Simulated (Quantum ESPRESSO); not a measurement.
Quadrupole interaction in Rb$_{3}$YF$_{6}$

```
Rb3YF6
1.0
   -3.58712     3.58712     4.82310
    3.58712    -3.58712     4.82310
    3.58712     3.58712    -4.82310
Rb Y F
3 1 6
Direct
  0.25000   0.75000   0.50000
  0.75000   0.25000   0.50000
  0.50000   0.50000   0.00000
  0.00000   0.00000   0.00000
  0.00000   0.69613   0.69613
  0.00000   0.30387   0.30387
  0.69613   0.00000   0.69613
  0.30387   0.00000   0.30387
  0.23038   0.23038   0.00000
  0.76962   0.76962   0.00000
```
The cell comes from the Materials Project (a computed structure). It is Rb3YF6 in I4/mmm; whether this form has been observed was not checked. Stability against distortions was not tested. Forces on the atoms reach 0.18 eV/Å at this level. The run has no spin polarisation.

Computed: field gradients by PBE PAW (JTH datasets; density from pw.x of a modified build of Quantum ESPRESSO, gradients reconstructed from it by a script), 22.5 Ha, k-mesh 5×5×5 through Γ.

| site | site symmetry | Vzz (10²¹ V/m²) | η_Q | ∣C_Q∣ (MHz) |
|---|---|---|---|---|
| Rb1 (atoms 1, 2) | -4m2 | -10.68 | 0.00 | 71.3 (⁸⁵Rb) |
| Rb2 (atom 3) | 4/mmm | -12.44 | 0.00 | 83.0 (⁸⁵Rb) |
| Y (atom 4) | 4/mmm | 3.67 | 0.00 | – |
| F1 (atoms 5, 6, 7, 8) | m2m | -0.36 | 0.13 | – |
| F2 (atoms 9, 10) | 4mm | 0.57 | 0.00 | – |

Quadrupole moments taken as inputs (sizes, barn, from the tables of PySCF and pymatgen): ⁸⁵Rb 0.276.

Principal values are ordered |Vxx| ≤ |Vyy| ≤ |Vzz|, η = (Vxx − Vyy)/Vzz, and C_Q = eQVzz/h is given by its size. Cores are frozen. Against all-electron runs on small test molecules, this scheme's |Vzz| missed by −6 to +4 % (−29 % in KF) on F. Rb, Y had no test against all-electron runs. Static lattice: thermal averaging is not included.
